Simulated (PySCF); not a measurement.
Gas-phase reaction: 2 SF3 + 3 F2 → 2 SF6

Computed with PySCF (xtb for GFN2) and rigid-rotor harmonic-oscillator thermochemistry at 1 bar. The comparison is the NASA 1993 polynomial table, which mixes measured and estimated data. After a fit of one offset per element over all species, the range-separated, M06-2X, PBE0/def2-QZVP and CCSD(T)/def2-TZVPP enthalpies, where run, lie to one side of the table for SF3 (+47 kJ/mol): a fault of the table's entry, another state or a shared error of the levels is possible; this was not checked at source. † marks an energy on the PBE0/def2-TZVP geometry and frequencies; other levels use their own. 6-31G* has spherical d functions here. Open shells (unrestricted): SF3 (multiplicity 2); the rest are closed-shell singlets. GFN2 has no spin-polarisation term. B3LYP is the form with VWN-RPA correlation. The table's entry may be an old estimate for SF3 (not checked at source). Warning, point group unlike the PBE0 one: SF3 (GFN2-xTB).

| level | ΔH°(298 K), kJ |
|---|---|
| table | -1434.9 |
| B3LYP/def2-TZVP† | -1383.2 |
| GFN2-xTB | [?] |
| HF/6-31G* | [?] |
| PBE/def2-SVP | -1275.5 |
| PBE0/def2-QZVP† | -1520.7 |
| PBE0/def2-SVP† | [?] |
| r2SCAN/def2-TZVP† | [?] |

Problem. Some entries are withheld; supply them.

Solution. 
- GFN2-xTB, ΔH°(298 K), kJ: -1786.5
- HF/6-31G*, ΔH°(298 K), kJ: -1430.5
- PBE0/def2-SVP†, ΔH°(298 K), kJ: -1407.2
- r2SCAN/def2-TZVP†, ΔH°(298 K), kJ: -1535.2
